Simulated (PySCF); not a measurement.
Gas-phase reaction: 6 HBO2 + B3O3H3 = 3 B(OH)3 + 3 B2O2

Computed with PySCF (xtb for GFN2) and rigid-rotor harmonic-oscillator thermochemistry at 1 bar. † marks an energy on the PBE0/def2-TZVP geometry and frequencies; other levels use their own. MP2 and CCSD(T) freeze the core. 6-31G* has spherical d functions here. All species are closed-shell singlets. MP2 isn't extrapolated to the basis-set limit; its ΔH°(298 K) is 52.3 kJ in def2-SVP and 59.9 kJ in def2-TZVPP. CCSD(T) isn't extrapolated to the basis-set limit; its ΔH°(298 K) is 52.3 kJ in def2-SVP and 58.6 kJ in def2-TZVPP. The harmonic model lacks anharmonicity and excited electronic states, which grow with temperature; levels with a mode under 35 cm⁻¹ are left out. Internal rotation in B(OH)3 is treated as a harmonic vibration of one conformer, which makes the entropy rough. Warning, large T1 diagnostic: B2O2 (CCSD(T)/def2-SVP†).

ΔH° and ΔS° at 298 K: CCSD(T)/def2-SVP† 52 kJ, -190 J/K; GFN2-xTB 362 kJ, -186 J/K; HF/6-31G* 201 kJ, -195 J/K; HF/def2-TZVP† 191 kJ, -190 J/K; M06-2X/def2-TZVP† 151 kJ, -190 J/K; MP2/def2-TZVPP† 60 kJ, -190 J/K.

Question: With the heat capacities included, give log10 K (1 bar) at 800, 1200, 1400, 1600, 1800 K from CCSD(T)/def2-SVP†, GFN2-xTB, HF/6-31G*, HF/def2-TZVP†, M06-2X/def2-TZVP†, MP2/def2-TZVPP†.

Answer: 
```csv
T (K),CCSD(T)/def2-SVP†,GFN2-xTB,HF/6-31G*,HF/def2-TZVP†,M06-2X/def2-TZVP†,MP2/def2-TZVPP†
800,-12.8,-32.9,-22.8,-21.8,-19.2,-13.3
1200,-11.2,-24.7,-18.0,-17.3,-15.5,-11.6
1400,-10.8,-22.3,-16.6,-15.9,-14.4,-11.0
1600,-10.4,-20.5,-15.5,-14.9,-13.6,-10.6
1800,-10.1,-19.1,-14.7,-14.1,-12.9,-10.3
```
